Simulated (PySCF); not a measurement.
Gas-phase reaction: 6 C3H6 (cyclic) → C6H6 + 3 C4H10 (isobutane)

Method: PySCF energies plus ideal-gas RRHO corrections (1 bar). 'Table' is the NASA 1993 thermochemical table (part measured, part estimated). † marks an energy on the PBE0/def2-TZVP geometry and frequencies; other levels use their own. MP2 and CCSD(T) freeze the core. 6-31G* has spherical d functions here. All species are closed-shell singlets. B3LYP is the form with VWN-RPA correlation. MP2 isn't extrapolated to the basis-set limit. CCSD(T) isn't extrapolated to the basis-set limit.

```tsv
level	ΔH°(298 K), kJ
table	-641.9
B3LYP/def2-TZVP†	-617.1
BLYP/def2-TZVP†	[?]
CCSD(T)/def2-SVP†	[?]
HF/6-31G*	-633.2
MP2/def2-TZVPP†	[?]
```

### Question
Some entries are withheld; supply them.

### Answer

- BLYP/def2-TZVP†, ΔH°(298 K), kJ: -612.7
- CCSD(T)/def2-SVP†, ΔH°(298 K), kJ: -653.4
- MP2/def2-TZVPP†, ΔH°(298 K), kJ: -643.7
